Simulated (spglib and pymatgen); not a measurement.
Space group Fm-3m (No. 225); a = b = c = 8.263 Å, α = β = γ = 90.00°

| atom | site | symmetry | x | y | z |
|---|---|---|---|---|---|
| Rb | 8c | -43m | 0.2500 | 0.2500 | 0.2500 |
| Cu | 4b | m-3m | 0.5000 | 0.5000 | 0.5000 |
| Ni | 4a | m-3m | 0.0000 | 0.0000 | 0.0000 |
| F | 24e | 4m.m | 0.0000 | 0.0000 | 0.2449 |

Task: Describe the stacking of atomic layers parallel to (111) and the surface mesh of an ideal cut.

Result: Surface mesh 5.843 Å × 5.843 Å, angle 120.0°, area 29.56 Å². The stacking repeats (up to a lateral shift) every 4.770 Å. Layers (atoms within 0.1 Å grouped), per mesh:

| layer | height (Å) | atoms | formal charge | gap to next (Å) |
|---|---|---|---|---|
| 1 | 0.00 | Cu | +2 | 1.21 |
| 2 | 1.21 | Rb F3 | -2 | 1.17 |
| 3 | 2.39 | Ni | +2 | 1.17 |
| 4 | 3.56 | F3 Rb | -2 | 1.21 |

With formal charges Rb +1, Cu +2, Ni +2, F -1: every repeat unit of whole layers carries a dipole, Tasker type III (polar); the ideal cut needs charge compensation.

The structure is the DFT-relaxed one (GGA, GGA+U or r2SCAN) of Materials Project entry mp-1113474. Worked out with spglib and pymatgen to 0.01 Å.
